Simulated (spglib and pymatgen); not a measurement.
```cif
data_Ba3I6
_chemical_formula_sum 'Ba3 I6'
_space_group_name_H-M_alt 'P-62m'
_space_group_IT_number 189
_space_group_name_Hall 'P -6 -2'
_cell_length_a 9.24780
_cell_length_b 9.24780
_cell_length_c 5.24447
_cell_angle_alpha 90.000
_cell_angle_beta 90.000
_cell_angle_gamma 120.000
loop_
_atom_site_label
_atom_site_type_symbol
_atom_site_symmetry_multiplicity
_atom_site_Wyckoff_symbol
_atom_site_fract_x
_atom_site_fract_y
_atom_site_fract_z
_atom_site_occupancy
Ba1 Ba 1 b 0.00000 0.00000 0.50000 1
Ba2 Ba 2 c 0.33333 0.66667 0.00000 1
I1 I 3 g 0.40686 0.40686 0.50000 1
I2 I 3 f 0.00000 0.25717 0.00000 1
```

**Question.** List the strongest reflections for Cu Kα radiation (λ = 1.54184 Å).

**Answer.** Simulated powder pattern, Cu Kα, λ = 1.54184 Å (kinematic, ideal powder, no thermal factors, no anomalous dispersion; the 30 strongest lines at most, above 1 %, up to 2θ = 90°):

```tsv
2θ (°)	d (Å)	I/Imax (%)	hkl
25.69	3.468	98	(1 1 -2 1)
28.04	3.183	100	(2 0 -2 1)
29.51	3.027	44	(2 1 -3 0)
33.57	2.670	44	(3 0 -3 0)
34.19	2.622	35	(0002)
34.20	2.622	39	(2 1 -3 1)
38.96	2.312	4.8	(2 2 -4 0)
40.62	2.221	9.1	(3 1 -4 0)
44.29	2.045	11	(3 1 -4 1)
45.78	1.982	26	(2 1 -3 2)
48.67	1.871	32	(3 0 -3 2)+(4 0 -4 1)
52.35	1.748	8.3	(4 1 -5 0)
52.79	1.734	43	(3 2 -5 1)+(2 2 -4 2)
54.11	1.695	7.8	(3 1 -4 2)
55.42	1.658	6.6	(4 1 -5 1)
56.26	1.635	11	(1 1 -2 3)
57.53	1.602	13	(2 0 -2 3)
60.43	1.532	9.5	(5 0 -5 1)
61.23	1.514	7.1	(2 1 -3 3)
61.24	1.514	4.7	(4 2 -6 0)
64.03	1.454	14	(4 1 -5 2)+(4 2 -6 1)
67.52	1.387	9.1	(5 1 -6 1)
72.05	1.311	5.8	(4 2 -6 2)
73.90	1.282	5.4	(5 2 -7 0)
74.99	1.266	14	(3 2 -5 3)
79.70	1.203	5.1	(2 1 -3 4)
80.80	1.190	6.3	(6 1 -7 1)+(6 0 -6 2)
81.85	1.177	6.8	(3 0 -3 4)
84.01	1.152	7.8	(5 2 -7 2)
86.14	1.129	6.2	(4 4 -8 1)
```

The structure is the DFT-relaxed one (GGA, GGA+U or r2SCAN) of Materials Project entry mp-568536. Worked out with spglib and pymatgen to 0.01 Å.
